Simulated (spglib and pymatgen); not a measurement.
Cs₃CdBr₅ structure problem

Space group I4/mcm (No. 140); a = b = 9.658 Å, c = 15.971 Å, α = β = γ = 90.00°

```tsv
atom	site	symmetry	x	y	z
Cs	8h	m.2m	0.1571	0.3429	0.0000
Cs	4a	422	0.0000	0.0000	0.2500
Cd	4b	-42m	0.0000	0.5000	0.2500
Br	16l	..m	0.3491	0.1509	0.1506
Br	4c	4/m..	0.0000	0.0000	0.0000
```

Task: Which reflections appear in the electron diffraction pattern down [110]?

Result: one of each Friedel pair, out to 0.46 1/Å (kinematic intensities, thin crystal, no double diffraction; above 0.5 % of the strongest):

| hkl | g (1/Å) | d (Å) | I (%) |
|---|---|---|---|
| 002 | 0.125 | 7.986 | 1.0 |
| 1 -1 0 | 0.146 | 6.829 | 4.1 |
| 004 | 0.250 | 3.993 | 60 |
| 1 -1 4 | 0.290 | 3.447 | 7.5 |
| 1 -1 -4 | 0.290 | 3.447 | 7.5 |
| 2 -2 0 | 0.293 | 3.415 | 76 |
| 2 -2 2 | 0.319 | 3.140 | 6.5 |
| 2 -2 -2 | 0.319 | 3.140 | 6.5 |
| 006 | 0.376 | 2.662 | 53 |
| 2 -2 4 | 0.385 | 2.595 | 38 |
| 2 -2 -4 | 0.385 | 2.595 | 38 |
| 1 -1 6 | 0.403 | 2.480 | 4.1 |
| 1 -1 -6 | 0.403 | 2.480 | 4.1 |
| 3 -3 0 | 0.439 | 2.276 | 57 |
| 3 -3 2 | 0.457 | 2.189 | 2.2 |
| 3 -3 -2 | 0.457 | 2.189 | 2.2 |

The structure is the DFT-relaxed one (GGA, GGA+U or r2SCAN) of Materials Project entry mp-1188465. Worked out with spglib and pymatgen to 0.01 Å.
